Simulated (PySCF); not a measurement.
C4H6ClF, SMILES C=C(Cl)[C@H](C)F.

The structure is a stationary point at ωB97X-D3(BJ)/def2-SVP. The structure was generated by enumeration; whether it is a known compound was not checked. The values are those of a single conformer.

Two levels are set side by side: PBE/def2-TZVP (PySCF) and PBE0/def2-TZVP (PySCF). Same geometry, gas phase. Differences are taken from unrounded values.

```csv
quantity,PBE0,PBE,PBE minus PBE0
orbital gap (eV),7.26,5.10,-2.16
highest occupied level (eV),-7.53,-6.36,1.17
lowest empty level (eV),-0.27,-1.26,-0.99
dipole moment (D),0.59,0.60,0.01
mean polarisability (bohr³),61.1,63.0,1.9
```

Without exact exchange PBE keeps part of each electron's self-repulsion, which lifts occupied levels and narrows the gap. Loosely held outer electrons make PBE densities more polarisable. Differences between two approximate levels are no errors against the true value.

Rough cost on one machine, each run with all the roots and properties that it gave: PBE0 against PBE within a factor of 2.
